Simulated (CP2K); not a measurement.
CP2K 2026.2, DFT, PBE, Gaussian and plane waves, DZVP-MOLOPT bases, GTH-PBE potentials: NaI, supercell, atoms displaced (from the phase in space group 225, mp-23268), 4 atoms. Basis and mesh were picked for this test and aren't claimed converged.

```json
{
  "cell": "9.10, 4.55, 4.55 Å; 60, 60, 60°",
  "distance_to_the_nearest_atom": "3.17 to 3.19 Å",
  "task": "scf",
  "basis": "Na=DZVP-MOLOPT-SR-GTH-q9 I=DZVP-MOLOPT-SR-GTH-q7",
  "GLOBAL/RUN_TYPE": "ENERGY_FORCE",
  "GLOBAL/PRINT_LEVEL": "LOW",
  "QS/METHOD": "GPW",
  "MGRID/CUTOFF": "500 Ry",
  "MGRID/REL_CUTOFF": "50 Ry",
  "SCF/SCF_GUESS": "ATOMIC",
  "SCF/EPS_SCF": "1e-06",
  "SCF/MAX_SCF": "150",
  "SCF/DIAGONALIZATION/ALGORITHM": "STANDARD",
  "SCF/MIXING/METHOD": "BROYDEN_MIXING",
  "SCF/MIXING/ALPHA": "0.4",
  "SCF/MIXING/NBUFFER": "8",
  "SCF/ADDED_MOS": "6",
  "SCF/SMEAR/METHOD": "FERMI_DIRAC",
  "SCF/SMEAR/ELECTRONIC_TEMPERATURE": "[K] 300",
  "KPOINTS/SCHEME": "MONKHORST-PACK 4 6 6",
  "KPOINTS/GAMMA_CENTERED": "T",
  "GLOBAL/PREFERRED_DIAG_LIBRARY": "ELPA (default)",
  "SCF/MIXING/BETA": "0.5 (default)",
  "MGRID/NGRIDS": "4 (default)",
  "basis_functions": "44"
}
```

```xyz
4
Lattice="0.0000 6.4373 6.4373 3.2187 0.0000 3.2187 3.2187 3.2187 0.0000" Properties=species:S:1:pos:R:3 pbc="T T T"
Na     3.1988     3.2000     0.0312
Na     3.2162     3.2412     6.4504
I      3.2279     3.2258     3.2190
I      3.2218     6.4063     6.4412
```

Yardstick: the run with QS/EPS_DEFAULT = 1e-16, which is not proven converged either. Each setting ran once; only counts and results are compared.

Settings tried, all else as in the reference:
- QS/EPS_DEFAULT = 1e-06
- QS/EPS_DEFAULT = 1e-12
- QS/EPS_DEFAULT = 1e-10

Question: Sort the settings: which keep to the reference within 0.10 meV/atom in energy, 1.0 meV/Å in forces (largest component), and which don't?

Answer: Within it: QS/EPS_DEFAULT = 1e-12; QS/EPS_DEFAULT = 1e-10. Outside: QS/EPS_DEFAULT = 1e-06.

```tsv
setting	SCF iterations	energy against the reference	difference in forces (largest component)
the reference	11	—	—
QS/EPS_DEFAULT = 1e-12	11	under 0.001 meV/atom	0.0021 meV/Å
QS/EPS_DEFAULT = 1e-10	11	−0.0022 meV/atom	0.0015 meV/Å
QS/EPS_DEFAULT = 1e-06	10	+0.21 meV/atom	7.3 meV/Å
```

Total energies are compared; such shifts often cancel in part in energy differences. The tolerance is a choice made for this comparison.
